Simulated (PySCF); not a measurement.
Gas-phase reaction: 3 GeH2 + 4 C3H8 = Ge3H8 + 3 C4H10 (isobutane)

Method: PySCF energies plus ideal-gas RRHO corrections (1 bar). † marks an energy on the PBE0/def2-TZVP geometry and frequencies; other levels use their own. MP2 and CCSD(T) freeze the core. All species are closed-shell singlets. B3LYP is the form with VWN-RPA correlation. Ge: all electrons, no relativistic terms. GeH2: computed as isolated molecules; such fragments, hydroxides, amides, oligomers or adducts are transient or little studied in the gas. MP2 isn't extrapolated to the basis-set limit; its ΔH°(298 K) is -578.0 kJ in def2-SVP and -604.6 kJ in def2-TZVPP. CCSD(T) isn't extrapolated to the basis-set limit. The harmonic model lacks anharmonicity and excited electronic states, which grow with temperature; levels with a mode under 35 cm⁻¹ are left out. Internal rotation in C3H8, Ge3H8, C4H10 (isobutane) is treated as a harmonic vibration of one conformer, which makes the entropy rough.

```json
[
 {"level": "B3LYP/def2-TZVP†", "ΔE electronic, kJ": "-458", "ΔH°(298 K), kJ": "-442", "ΔS°(298 K), J/K": "-470", "ΔG°(1000 K), kJ": "9"},
 {"level": "CCSD(T)/def2-SVP†", "ΔE electronic, kJ": "-536", "ΔH°(298 K), kJ": "-520", "ΔS°(298 K), J/K": "-470", "ΔG°(1000 K), kJ": "-69"},
 {"level": "HF/def2-TZVP†", "ΔE electronic, kJ": "-445", "ΔH°(298 K), kJ": "-429", "ΔS°(298 K), J/K": "-470", "ΔG°(1000 K), kJ": "22"},
 {"level": "MP2/def2-SVP†", "ΔE electronic, kJ": "-594", "ΔH°(298 K), kJ": "-578", "ΔS°(298 K), J/K": "-470", "ΔG°(1000 K), kJ": "-127"},
 {"level": "MP2/def2-TZVPP†", "ΔE electronic, kJ": "-621", "ΔH°(298 K), kJ": "-605", "ΔS°(298 K), J/K": "-470", "ΔG°(1000 K), kJ": "-153"},
 {"level": "PBE/def2-SVP", "ΔE electronic, kJ": "-539", "ΔH°(298 K), kJ": "-523", "ΔS°(298 K), J/K": "-467", "ΔG°(1000 K), kJ": "-74"},
 {"level": "PBE/def2-TZVP†", "ΔE electronic, kJ": "-525", "ΔH°(298 K), kJ": "-509", "ΔS°(298 K), J/K": "-470", "ΔG°(1000 K), kJ": "-58"},
 {"level": "PBE0/def2-SVP†", "ΔE electronic, kJ": "-566", "ΔH°(298 K), kJ": "-551", "ΔS°(298 K), J/K": "-470", "ΔG°(1000 K), kJ": "-99"},
 {"level": "r2SCAN/def2-TZVP†", "ΔE electronic, kJ": "-588", "ΔH°(298 K), kJ": "-572", "ΔS°(298 K), J/K": "-470", "ΔG°(1000 K), kJ": "-121"},
 {"level": "LDA/def2-TZVP†", "ΔE electronic, kJ": "-673", "ΔH°(298 K), kJ": "-657", "ΔS°(298 K), J/K": "-470", "ΔG°(1000 K), kJ": "-205"},
 {"level": "ωB97M-V/def2-TZVP†", "ΔE electronic, kJ": "-528", "ΔH°(298 K), kJ": "-512", "ΔS°(298 K), J/K": "-470", "ΔG°(1000 K), kJ": "-61"}
]
```
ΔH° is lowest at LDA/def2-TZVP† and highest at HF/def2-TZVP†. No reference value is set beside these.
